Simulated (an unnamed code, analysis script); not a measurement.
# Fixed-spin-moment curve of Ni3Sn2S2, part 2 of 2

Wanted: E(M), the field that holds each moment, and the spin susceptibility of Ni3Sn2S2.

unnamed code; PBE, PAW set soft_2.

So far. Step 3 (The same state on a denser mesh): The run ends non-magnetic, with a net moment of 0 μB a cell, against 0 μB on the first mesh. Step 6 (Total moment fixed at 0.5 μB): The energy is 18.4 meV from the state without spin, and the largest site carries 0.122 μB.

### Step 7. Total moment fixed at 1 μB

Level of this step: unnamed-code DFT, collinear, total moment fixed by two Fermi levels; PBE, PAW default (unnamed code).

Input file input.yaml:

```yaml
crystal:
  lattice:
    - [2.72972395, 1.5760068573, 4.3895359142]
    - [-2.72972395, 1.5760068573, 4.3895359142]
    - [0.0, -3.1520137147, 4.3895359142]
  atoms:
    - { symbol: Ni, position: [0.0, 0.5, 0.5], spin: 0.3334 }
    - { symbol: Ni, position: [0.5, 0.0, 0.5], spin: 0.3333 }
    - { symbol: Ni, position: [0.5, 0.5, 0.0], spin: 0.3333 }
    - { symbol: Sn, position: [0.5, 0.5, 0.5] }
    - { symbol: Sn, position: [0.0, 0.0, 0.0] }
    - { symbol: S, position: [0.215, 0.215, 0.215] }
    - { symbol: S, position: [0.785, 0.785, 0.785] }
magnetization:
  spin_polarized: true
  initial_magnetization: 1.0
  spin_locking: { lock_magnetization: hard }
kpoints:
  mp_grid: { grid: [9, 9, 9] }
hamiltonian:
  xc: pbe
scf:
  occupations: { method: fermi_dirac, width: 0.05 }
  max_iter: 120
  convergence: { dr2_threshold: 1.0e-08 }
basis:
  ecutwfc: 420.0
```

Started as:

```sh
$ dft run input.yaml --threads 1 --pin off --max-ram 2560MiB --backend cpu --events-out ev --progress --plain --runs-dir out
```

Numbers of over 12 decimals in the logs are rounded to 6 here.

Output:

```text
[...]
Crystal: 7 atoms, lattice volume = 113.304 Å³
Basis set: ecut = 420 eV, 2193 PW (Γ)
Bands: 57, of which v1, the nominal top of the filled ones, is band 47 counted from 1 (46 counted from 0)
Symmetry: 4 space group operations
[...]
k-points: 205 of 729
[...]
Starting moments: Σ|m| = 1 μB on 3 of 7 sites
[...]
Per-site moments (μB) at R_I (Å): [(0.238909, 0.914230), (0.238909, 0.914230), (0.238909, 0.914230), (0.037814, 1.114575), (0.031998, 1.126011), (0.048023, 0.914230), (0.048023, 0.914230)]
Free energy (F): -31374.207045 eV
[...]
Internal energy: -31374.174106 eV  (E = F + TS)
E sigma→0 (E₀):  -31374.190575 eV
Entropy (-TS):   -0.032939 eV (-4.706 meV/atom)
Fermi energy:    13.404790 (↑ 13.609633, ↓ 13.199947) eV
[...]
[key lines of the parts left out:]
SCF converged after 16 iterations
Magnetization: 1.0000 μB (47.5000 up, 46.5000 down)
```

Run time: 4.2 min. Hardware: 1 thread of Arm Neoverse V2, shared host; peak memory 1.7 GiB.

The energy is 89.3 meV from the state without spin, and the largest site carries 0.239 μB.

### Step 8. Total moment fixed at 2.5 μB

input.yaml, the sections that differ from step 7:

```yaml
crystal:
  lattice:
    - [2.72972395, 1.5760068573, 4.3895359142]
    - [-2.72972395, 1.5760068573, 4.3895359142]
    - [0.0, -3.1520137147, 4.3895359142]
  atoms:
    - { symbol: Ni, position: [0.0, 0.5, 0.5], spin: 0.8334 }
    - { symbol: Ni, position: [0.5, 0.0, 0.5], spin: 0.8333 }
    - { symbol: Ni, position: [0.5, 0.5, 0.0], spin: 0.8333 }
    - { symbol: Sn, position: [0.5, 0.5, 0.5] }
    - { symbol: Sn, position: [0.0, 0.0, 0.0] }
    - { symbol: S, position: [0.215, 0.215, 0.215] }
    - { symbol: S, position: [0.785, 0.785, 0.785] }
magnetization:
  spin_polarized: true
  initial_magnetization: 2.5
  spin_locking: { lock_magnetization: hard }
# kpoints, hamiltonian, scf, basis: as in step 7
```

Output:

```text
[...]
Crystal: 7 atoms, lattice volume = 113.304 Å³
Basis set: ecut = 420 eV, 2193 PW (Γ)
Bands: 58, of which v1, the nominal top of the filled ones, is band 47 counted from 1 (46 counted from 0)
Symmetry: 4 space group operations
[...]
k-points: 205 of 729
[...]
Starting moments: Σ|m| = 2.5 μB on 3 of 7 sites
[...]
Per-site moments (μB) at R_I (Å): [(0.552410, 0.914230), (0.552405, 0.914230), (0.552405, 0.914230), (0.092153, 1.114575), (0.105296, 1.126011), (0.121226, 0.914230), (0.121226, 0.914230)]
Free energy (F): -31373.622348 eV
[...]
Internal energy: -31373.586317 eV  (E = F + TS)
E sigma→0 (E₀):  -31373.604332 eV
Entropy (-TS):   -0.036031 eV (-5.147 meV/atom)
Fermi energy:    13.526617 (↑ 14.071384, ↓ 12.981850) eV
[...]
[key lines of the parts left out:]
SCF converged after 17 iterations
Magnetization: 2.5000 μB (48.2500 up, 45.7500 down)
```

Run time: 4.6 min. Hardware: 1 thread; peak memory 1.7 GiB.

The energy is 674 meV from the state without spin, and the largest site carries 0.552 μB.

### Step 9. Total moment fixed at 4.5 μB

input.yaml, the sections that differ from step 8:

```yaml
crystal:
  lattice:
    - [2.72972395, 1.5760068573, 4.3895359142]
    - [-2.72972395, 1.5760068573, 4.3895359142]
    - [0.0, -3.1520137147, 4.3895359142]
  atoms:
    - { symbol: Ni, position: [0.0, 0.5, 0.5], spin: 1.5 }
    - { symbol: Ni, position: [0.5, 0.0, 0.5], spin: 1.5 }
    - { symbol: Ni, position: [0.5, 0.5, 0.0], spin: 1.5 }
    - { symbol: Sn, position: [0.5, 0.5, 0.5] }
    - { symbol: Sn, position: [0.0, 0.0, 0.0] }
    - { symbol: S, position: [0.215, 0.215, 0.215] }
    - { symbol: S, position: [0.785, 0.785, 0.785] }
magnetization:
  spin_polarized: true
  initial_magnetization: 4.5
  spin_locking: { lock_magnetization: hard }
# kpoints, hamiltonian, scf, basis: as in step 8
```

Output:

```text
[...]
Crystal: 7 atoms, lattice volume = 113.304 Å³
Basis set: ecut = 420 eV, 2193 PW (Γ)
Bands: 60, of which v1, the nominal top of the filled ones, is band 47 counted from 1 (46 counted from 0)
Symmetry: 12 space group operations
[...]
k-points: 85 of 729
[...]
Starting moments: Σ|m| = 4.5 μB on 3 of 7 sites
[...]
Per-site moments (μB) at R_I (Å): [(0.909634, 0.914230), (0.909634, 0.914230), (0.909634, 0.914230), (0.175248, 1.114575), (0.215808, 1.126011), (0.240063, 0.914230), (0.240063, 0.914230)]
Free energy (F): -31372.052227 eV
[...]
Internal energy: -31372.021961 eV  (E = F + TS)
E sigma→0 (E₀):  -31372.037094 eV
Entropy (-TS):   -0.030266 eV (-4.324 meV/atom)
Fermi energy:    13.396883 (↑ 14.510424, ↓ 12.283343) eV
[...]
[key lines of the parts left out:]
SCF converged after 15 iterations
Magnetization: 4.5000 μB (49.2500 up, 44.7500 down)
```

Wall time 1.8 min (1 thread); peak memory 0.95 GiB.

The energy is 2244 meV from the state without spin, and the largest site carries 0.910 μB.

5 more runs differ from these in the same keys alone and are tabled below.

### Step 10. No field, tight threshold

A field gives a second route to the same curve. A thousand tesla shift each spin by 58 meV, and the threshold is tightened so that small induced moments are resolved.

Input file input.yaml:

```yaml
crystal:
  lattice:
    - [2.72972395, 1.5760068573, 4.3895359142]
    - [-2.72972395, 1.5760068573, 4.3895359142]
    - [0.0, -3.1520137147, 4.3895359142]
  atoms:
    - { symbol: Ni, position: [0.0, 0.5, 0.5], spin: 0.3 }
    - { symbol: Ni, position: [0.5, 0.0, 0.5], spin: 0.3 }
    - { symbol: Ni, position: [0.5, 0.5, 0.0], spin: 0.3 }
    - { symbol: Sn, position: [0.5, 0.5, 0.5] }
    - { symbol: Sn, position: [0.0, 0.0, 0.0] }
    - { symbol: S, position: [0.215, 0.215, 0.215] }
    - { symbol: S, position: [0.785, 0.785, 0.785] }
magnetization:
  spin_polarized: true
kpoints:
  mp_grid: { grid: [9, 9, 9] }
hamiltonian:
  xc: pbe
scf:
  occupations: { method: fermi_dirac, width: 0.05 }
  max_iter: 120
  convergence: { dr2_threshold: 1.0e-10 }
basis:
  ecutwfc: 420.0
```

Output:

```text
[...]
Crystal: 7 atoms, lattice volume = 113.304 Å³
Basis set: ecut = 420 eV, 2193 PW (Γ)
Bands: 57, of which v1, the nominal top of the filled ones, is band 47 counted from 1 (46 counted from 0)
Symmetry: 12 space group operations
[...]
k-points: 85 of 729
[...]
Starting moments: Σ|m| = 0.9 μB on 3 of 7 sites
[...]
Free energy (F): -31374.296349 eV
[...]
Internal energy: -31374.263396 eV  (E = F + TS)
E sigma→0 (E₀):  -31374.279872 eV
Entropy (-TS):   -0.032953 eV (-4.708 meV/atom)
Fermi energy:    13.281690 eV
[...]
[key lines of the parts left out:]
SCF converged after 16 iterations
Magnetization: 0.0000 μB (47.0000 up, 47.0000 down)
```

Run time: 1.7 min. Hardware: 1 thread; peak memory 0.93 GiB.

The net moment is 0 μB a cell.

### Step 11. Field of 1500 T

input.yaml, as its differences from that of step 10:

```diff
@@ -15,2 +15,3 @@
   spin_polarized: true
+  magnetic_field: 1500.0
 kpoints:
```

Output:

```text
[...]
Crystal: 7 atoms, lattice volume = 113.304 Å³
Basis set: ecut = 420 eV, 2193 PW (Γ)
Bands: 57, of which v1, the nominal top of the filled ones, is band 47 counted from 1 (46 counted from 0)
Symmetry: 12 space group operations
[...]
k-points: 85 of 729
[...]
Starting moments: Σ|m| = 0.9 μB on 3 of 7 sites
[...]
Per-site moments (μB) at R_I (Å): [(0.127235, 0.914230), (0.127235, 0.914230), (0.127235, 0.914230), (0.019308, 1.114575), (0.015395, 1.126011), (0.026609, 0.914230), (0.026609, 0.914230)]
Free energy (F): -31374.321452 eV
[...]
Internal energy: -31374.289031 eV  (E = F + TS)
E sigma→0 (E₀):  -31374.305242 eV
Entropy (-TS):   -0.032422 eV (-4.632 meV/atom)
Fermi energy:    13.324184 eV
[...]
[key lines of the parts left out:]
SCF converged after 15 iterations
Magnetization: 0.5205 μB (47.2603 up, 46.7397 down)
```

Wall time 91 s (1 thread); peak memory 0.91 GiB.

The net moment is 0.521 μB a cell.

2 more runs differ from these in the same keys alone and are tabled below.

### Step 12. Analysis

The energy less the state without spin by total moment:

| total moment (μB/cell) | energy less the state without spin (meV/cell) |
| --- | --- |
| 0.00 | 0 |
| 0.50 | 18.4 |
| 1.00 | 89.3 |
| 1.50 | 224 |
| 2.00 | 424 |
| 2.50 | 674 |
| 3.00 | 970 |
| 3.50 | 1317 |
| 4.00 | 1728 |
| 4.50 | 2244 |

The field that holds a moment is half the difference of the two Fermi levels over μB.

Table of field that holds the moment by total moment:

| total moment (μB/cell) | field that holds the moment (T) |
| --- | --- |
| 0.50 | 1422 |
| 1.00 | 3539 |
| 1.50 | 5854 |
| 2.00 | 7845 |
| 2.50 | 9411 |
| 3.00 | 11066 |
| 3.50 | 12985 |
| 4.00 | 15805 |
| 4.50 | 19238 |

Site moments:

| total (μB) | Ni no. 1 (μB) | Ni no. 2 (μB) | Ni no. 3 (μB) | Sn no. 4 (μB) | Sn no. 5 (μB) | S no. 6 (μB) | S no. 7 (μB) |
| --- | --- | --- | --- | --- | --- | --- | --- |
| 0.5 | 0.1223 | 0.1223 | 0.1223 | 0.0184 | 0.0149 | 0.0256 | 0.0256 |
| 1 | 0.2389 | 0.2389 | 0.2389 | 0.0378 | 0.032 | 0.048 | 0.048 |
| 1.5 | 0.3476 | 0.3476 | 0.3476 | 0.059 | 0.0536 | 0.0691 | 0.0691 |
| 2 | 0.4518 | 0.4518 | 0.4518 | 0.0767 | 0.0777 | 0.0939 | 0.0939 |
| 2.5 | 0.5524 | 0.5524 | 0.5524 | 0.0922 | 0.1053 | 0.1212 | 0.1212 |
| 3 | 0.6506 | 0.6506 | 0.6506 | 0.1077 | 0.1338 | 0.1494 | 0.1494 |
| 3.5 | 0.7456 | 0.7456 | 0.7456 | 0.125 | 0.1614 | 0.1777 | 0.1777 |
| 4 | 0.8382 | 0.8382 | 0.8382 | 0.1468 | 0.1875 | 0.2045 | 0.2045 |
| 4.5 | 0.9096 | 0.9096 | 0.9096 | 0.1752 | 0.2158 | 0.2401 | 0.2401 |

Table of total moment by field:

| field (T) | total moment (μB/cell) |
| --- | --- |
| 0 | 0 |
| 300 | 0.133 |
| 600 | 0.253 |
| 1500 | 0.521 |

Three Landau terms miss the curve as a whole or at its small-moment end, and no Stoner analysis is made here.

### Step 13. Results

```
state of the free run                              : non-magnetic
net moment of the free run                         : 0 μB
energy of the free run from the state without spin : 0 meV a cell
lowest of the fixed moments tried                  : M = 0 μB, 0 meV
dM/dB between 0 and 300 T                          : 0.444 μB a cell per 1000 T
```

What this shows: From parallel starts in this cell no moment survives, so no ferromagnetic state is found at this level (opposed orders were not tried), and it is far: a cell moment of 1.5 μB costs 224 meV. E(M) is lowest at M = 0 and costs 2244 meV at 4.5 μB. The two routes can be compared: 1500 T induce 0.521 μB, and the fixed-moment runs need about 1495 T for that moment, by interpolation. The field acts on spins alone. The 13 fixed-moment and field runs took 39 min of wall time, added up. Energies are free energies at a smearing of 0.05 eV, and with partly filled levels differences shift, at times strongly, as the smearing goes to zero.

[Logs and program files are shortened in this print: banners, set-up blocks, solver, clock and traceback lines can be left out without a mark of their own.]

[Logs are printed without paths, hosts, clocks, repeated set-up lines and the standing remarks that a program may print on its own settings, such as how far it seeks lower states.]

[Hosts, paths, dates, database ids (printed as entryN), source tags and the programs' standing remarks are cut or masked in the printed files.]
